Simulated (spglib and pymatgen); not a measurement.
Total pair distribution g(r) of the ideal crystal, all pairs weighted alike, broadened by a Gaussian of σ = 0.08 Å:

```csv
r (Å),g(r)
2.2,0.00
2.3,0.10
2.4,0.93
2.5,2.35
2.6,2.86
2.7,3.33
2.8,3.04
2.9,2.21
3.0,1.69
3.1,1.17
3.2,0.74
3.3,0.63
3.4,0.38
3.5,0.31
3.6,0.39
3.7,0.54
3.8,0.36
3.9,0.07
4.0,0.03
4.1,0.25
4.2,1.05
4.3,2.11
4.4,1.58
4.5,0.73
4.6,0.34
4.7,0.30
4.8,0.93
4.9,2.43
5.0,3.19
5.1,1.90
5.2,0.96
5.3,1.13
5.4,1.41
5.5,0.93
5.6,0.44
5.7,0.33
5.8,0.17
5.9,0.20
6.0,0.45
```

Q: Pick the candidate that matches the pair distribution.
A. Ti6Al16Ni7, Fm-3m (No. 225), a = b = c = 11.7269 Å, α = β = γ = 90.00°
B. Ti8Al15Rh7, Imm2 (No. 44), a = 8.5786 Å, b = 8.6110 Å, c = 12.1462 Å, α = β = γ = 90.00°
C. Ti(AlCl4)2, C2/c (No. 15), a = 17.8776 Å, b = 8.0524 Å, c = 11.8605 Å, α = γ = 90.00°, β = 128.78°

A: B, Ti8Al15Rh7, Imm2 (No. 44), a = 8.5786 Å, b = 8.6110 Å, c = 12.1462 Å, α = β = γ = 90.00°

Other candidates: Ti(AlCl4)2, DFT-relaxed, Materials Project mp-574112; Ti6Al16Ni7, DFT-relaxed, Materials Project mp-865235.

Coordinates from mp-1217136 of the Materials Project (computed, not measured). Analysis: spglib and pymatgen, 0.01 Å.
